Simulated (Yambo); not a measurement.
BSE-type run in Yambo on Pb₂GeTeSe₂ (space group P3m1, No. 156), at zero momentum.

Quantum ESPRESSO step (PBE, PseudoDojo standard norm-conserving files, scalar-relativistic):
```
&CONTROL
  calculation = 'nscf'
  pseudo_dir = './pseudo'
  outdir = './out'
/
&SYSTEM
  ibrav = 0
  nat = 6
  ntyp = 4
  ecutwfc = 86.0
  ecutrho = 344.0
  occupations = 'fixed'
  force_symmorphic = .true.
  nbnd = 114
/
&ELECTRONS
  conv_thr = 6.000000000000001e-09
  diago_full_acc = .true.
  diago_thr_init = 1e-08
/
ATOMIC_SPECIES
Ge 72.6300 Ge.upf
Se 78.9710 Se.upf
Te 127.6000 Te.upf
Pb 207.2000 Pb.upf
CELL_PARAMETERS angstrom
  4.250884833651   0.000000000000   0.000000000000
 -2.125442416825   3.681374254504   0.000000000000
  0.000000000000   0.000000000000  10.609254346000
ATOMIC_POSITIONS crystal
Ge   0.000000000000   0.000000000000   0.007240698500
Se   0.333333333333   0.666666666667   0.159407433500
Se   0.000000000000   0.000000000000   0.500184759100
Te   0.666666666667   0.333333333333   0.862888273800
Pb   0.666666666667   0.333333333333   0.315091651200
Pb   0.333333333333   0.666666666667   0.655177183800
K_POINTS automatic
6 6 2 0 0 0
```

Yambo input:
```
rim_cut
optics
bse
bss
dipoles
em1s
RandQpts= 1000000
RandGvec= 1 Ry
FFTGvecs= 40 Ry
Chimod= "HARTREE"
BSKmod= "SEX"
BSEmod= "resonant"
BSSmod= "hs"
BSENGexx= 15 Ry
BSENGBlk= 3 Ry
% KfnQP_E
 0.264 | 1.0 | 1.0 |
%
% BSEQptR
 1 | 1 |
%
% BSEBands
 37 | 58 |
%
% BEnRange
 0.0 | 8.1 | eV
%
% BDmRange
 0.15 | 0.15 | eV
%
BEnSteps= 162
% BLongDir
 0.0 | 0.0 | 1.0 |
%
BSHayTrs= -0.02
BSSNEig= 24
WRbsWF
% BndsRnXs
 11 | 109 |
%
NGsBlkXs= 3 Ry
% LongDrXs
 1.0 | 1.0 | 1.0 |
%
```

From the report:

The dimension is k points × valence × conduction bands = 72 × 9 × 13 = 8424.
```
  [SLEPC] Approach                          : Krylov-Schur
  [SLEPC] Number of requested eigenvalues   :  24
  [SLEPC] Number of eigenvalues        [NEV]:  24
   [K] Dimension                                    :   8424
   [K] Bands                                        :   37   58
   [K] Exchange res                                 : yes
   [K] Correlation res                              : yes
   [K] W interaction is bare                        : no
   [K] RL vectors exchange                          :  1081
   [K] RL vectors correlation                       :  101
   [W] Matrix size                                  :  101
   [W] Bands                                        :   11  109
   [W] Coulomb Cutoff                               : none
   [W] Hxc Kernel                                   : HARTREE
```

Bands and orbitals come from the standard potentials; the scissor and the G0W0 gaps come from a run at the same geometry on the stringent ones, which hold whole semicore shells in the valence.

Spin-orbit coupling is not included.

Geometry relaxed with PBEsol.

The structure is a Materials Project entry; no match was found in the copy of COD used, and its stability was not checked.
